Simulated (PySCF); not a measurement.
Computed with TPSSh-D3(BJ)/def2-TZVP // PBE-D3(BJ)/def2-SVP run with PySCF. Isolated molecules, 0 K electronic values unless said otherwise. One relaxed conformer stands for a flexible species; it need not be the lowest. 

Reference species: [Zr(OH)4] (neutral, multiplicity 1).

```
Quantity                                                        Result
------------------------------------------------------------  --------
mean distance from the central atom to its bonded neighbours   1.939 Å
LUMO                                                          -0.20 eV
HOMO–LUMO gap                                                  7.31 eV
coordination number                                                  4
```

Changed species: [Zr(H)4] (4 of 4 OH replaced by H; the reference has 0 of 4 OH replaced by H).

Problem. What does the change do to the mean distance from the central atom to its bonded neighbours, LUMO, HOMO–LUMO gap and coordination number?

Solution. the mean distance from the central atom to its bonded neighbours falls by 0.085 Å, to 1.854 Å; the LUMO falls by 2.70 eV, to -2.90 eV; the HOMO–LUMO gap drops by 2.25 eV, to 5.06 eV; the coordination number hardly moves.
